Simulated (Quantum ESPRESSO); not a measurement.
**Cs₂NaInF₆ (Fm-3m) under strain**

```yaml
crystal:
  lattice:
    - [0.00000, 4.43667, 4.43667]
    - [4.43667, 0.00000, 4.43667]
    - [4.43667, 4.43667, 0.00000]
  atoms:
    - { symbol: Cs, position: [0.75000, 0.75000, 0.75000] }
    - { symbol: Cs, position: [0.25000, 0.25000, 0.25000] }
    - { symbol: Na, position: [0.50000, 0.50000, 0.50000] }
    - { symbol: In, position: [0.00000, 0.00000, 0.00000] }
    - { symbol: F, position: [0.76281, 0.23719, 0.23719] }
    - { symbol: F, position: [0.23719, 0.76281, 0.76281] }
    - { symbol: F, position: [0.23719, 0.76281, 0.23719] }
    - { symbol: F, position: [0.76281, 0.23719, 0.76281] }
    - { symbol: F, position: [0.23719, 0.23719, 0.76281] }
    - { symbol: F, position: [0.76281, 0.76281, 0.23719] }
```
The cell was made here from a computed Materials Project entry: atoms relaxed in the unchanged cell (PBE without dispersion, pw.x of a modified build of Quantum ESPRESSO, symmetry kept). The parent is Cs2NaInF6 in Fm-3m; whether this form has been observed was not checked. Stability against distortions was not tested.

The last row's change in full: strained by +2 % along the cube axis and by -1 % across it, atoms relaxed (PBE, pw.x of Quantum ESPRESSO); the other rows go along the same path.

Method: field gradients by a PBE PAW density (pw.x of Quantum ESPRESSO, JTH datasets) with the all-electron reconstruction of Petrilli and co-workers, 30 Ha, k-mesh 5×5×5 through Γ. Values are those of the named site's first atom. Cores are frozen. Against all-electron runs on small test molecules, this scheme's |Vzz| missed by −17 % on In, −6 to +4 % (−29 % in KF) on F. Cs, Na had no test against all-electron runs. Spin–orbit coupling is left out, a limit on Cs, In.

Unchanged cell: Vzz Cs (a.u.) = 0.000, Vzz Na (a.u.) = 0.000, Vzz In (a.u.) = 0.000.

**Question.** How do these values move along the path (axial strain (%): -2, +2)?

**Answer.** 
```tsv
axial strain (%)	Vzz Cs (a.u.)	Vzz Na (a.u.)	Vzz In (a.u.)
-2	0.008	-0.064	-0.128
0	0.000	0.000	0.000
+2	0.004	0.060	0.110
```

As single numbers, gradients under 0.02 a.u. lie near what cutoff and mesh leave (some 0.003 a.u. in our sweeps); these rows share cutoff and mesh counts, so their differences are steadier.
